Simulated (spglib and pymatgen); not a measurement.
Space group I4/mmm (No. 139); a = 3.2401 Å, b = 3.2401 Å, c = 10.0802 Å, α = 90.00°, β = 90.00°, γ = 90.00°

| atom | site | symmetry | x | y | z |
|---|---|---|---|---|---|
| Mg | 4e | 4mm | 0.0000 | 0.0000 | 0.3528 |
| Pd | 2a | 4/mmm | 0.0000 | 0.0000 | 0.0000 |

Question: Describe the stacking of atomic layers parallel to (101) and the surface mesh of an ideal cut.

Answer: Surface mesh 3.240 Å × 5.536 Å, angle 107.0°, area 17.15 Å². The stacking repeats (up to a lateral shift) every 3.085 Å. Layers (atoms within 0.1 Å grouped), per mesh:

```csv
layer,height (Å),atoms,gap to next (Å)
1,0.00,Pd,1.09
2,1.09,Mg,0.91
3,2.00,Mg,1.09
```

Coordinates from mp-1185771 of the Materials Project (computed, not measured). Analysis: spglib and pymatgen, 0.01 Å.
